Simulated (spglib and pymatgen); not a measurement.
Ba3NaOs2O9 in P6₃/mmc

Space group P6₃/mmc (No. 194); a = b = 5.9250 Å, c = 14.3346 Å, α = β = 90.00°, γ = 120.00°

| atom | site | symmetry | x | y | z |
|---|---|---|---|---|---|
| Na | 2a | -3m. | 0.0000 | 0.0000 | 0.0000 |
| Ba | 4f | 3m. | 0.6667 | 0.3333 | 0.0884 |
| Ba | 2b | -6m2 | 0.0000 | 0.0000 | 0.2500 |
| Os | 4f | 3m. | 0.3333 | 0.6667 | 0.1621 |
| O | 12k | .m. | 0.1796 | 0.3593 | 0.0909 |
| O | 6h | mm2 | 0.0160 | 0.5080 | 0.2500 |

Do the factor-group analysis of the Γ-point phonons.

Point group 6/mmm, 30 atoms in the primitive cell, 90 modes. Γ = 5A1g + 2A2g + 6B1g + B2g + 6E1g + 8E2g + A1u + 7A2u + 2B1u + 6B2u + 9E1u + 7E2u. Acoustic: A2u + E1u. IR active: 6A2u + 8E1u. Raman active: 5A1g + 6E1g + 8E2g. Silent: 2A2g + 6B1g + B2g + A1u + 2B1u + 6B2u + 7E2u. (Labels as in phonopy's character tables, standard setting.)

The structure is the DFT-relaxed one (GGA, GGA+U or r2SCAN) of Materials Project entry mp-542208. By spglib and pymatgen, symprec 0.01 Å.
